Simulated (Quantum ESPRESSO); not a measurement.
Field gradients of Ba2MgMoO6 from the PAW reconstruction of the field gradient on a scalar-relativistic PBE ground state (a modified build of Quantum ESPRESSO, JTH datasets). The input of pw.x:

```
&CONTROL
  calculation = 'scf'
  prefix = 'x'
  pseudo_dir = './pseudo'
  outdir = './out'
  tprnfor = .true.
/
&SYSTEM
  ibrav = 0
  nat = 10
  ntyp = 4
  ecutwfc = 45
  ecutrho = 180
  occupations = 'fixed'
  nbnd = 44
/
&ELECTRONS
  conv_thr = 1e-11
/
ATOMIC_SPECIES
Ba 137.327 Ba.GGA_PBE-JTH.UPF
Mg 24.305 Mg.GGA_PBE-JTH.UPF
Mo 95.950 Mo.GGA_PBE-JTH.UPF
O 15.999 O.GGA_PBE-JTH.UPF
CELL_PARAMETERS angstrom
    0.000000000000     4.106140000000     4.106140000000
    4.106140000000     0.000000000000     4.106140000000
    4.106140000000     4.106140000000     0.000000000000
ATOMIC_POSITIONS crystal
Ba     0.250000000000     0.250000000000     0.250000000000
Ba     0.750000000000     0.750000000000     0.750000000000
Mg     0.500000000000     0.500000000000     0.500000000000
Mo    -0.000000000000     0.000000000000     0.000000000000
O      0.761270000000     0.238730000000     0.238730000000
O      0.238730000000     0.761270000000     0.761270000000
O      0.238730000000     0.761270000000     0.238730000000
O      0.761270000000     0.238730000000     0.761270000000
O      0.238730000000     0.238730000000     0.761270000000
O      0.761270000000     0.761270000000     0.238730000000
K_POINTS automatic
5 5 5 0 0 0
```
The cell comes from the Materials Project (a computed structure). It is Ba2MgMoO6 in Fm-3m; whether this form has been observed was not checked. Stability against distortions was not tested. Forces on the atoms reach 0.46 eV/Å at this level. The run has no spin polarisation.

Vzz is the sum of three terms, each taken along its main axis: the smooth valence density, the ions (nucleus and frozen core) with the augmentation charges of all other spheres, and the all-electron minus smooth density in the atom's own sphere. The split hangs on the datasets.  Cores are frozen. Against all-electron runs on small test molecules, this scheme's |Vzz| missed by −2 to +6 % on O.

```
site                         smooth valence density  ions and other spheres  own sphere  Vzz (a.u.)
---------------------------  ----------------------  ----------------------  ----------  ----------
O (atoms 5, 6, 7, 8, 9, 10)                  -0.274                   0.315           …           …
```

Question: Complete the blanks.

Answer: 
- O (atoms 5, 6, 7, 8, 9, 10), own sphere: 0.104
- O (atoms 5, 6, 7, 8, 9, 10), Vzz (a.u.): 0.145
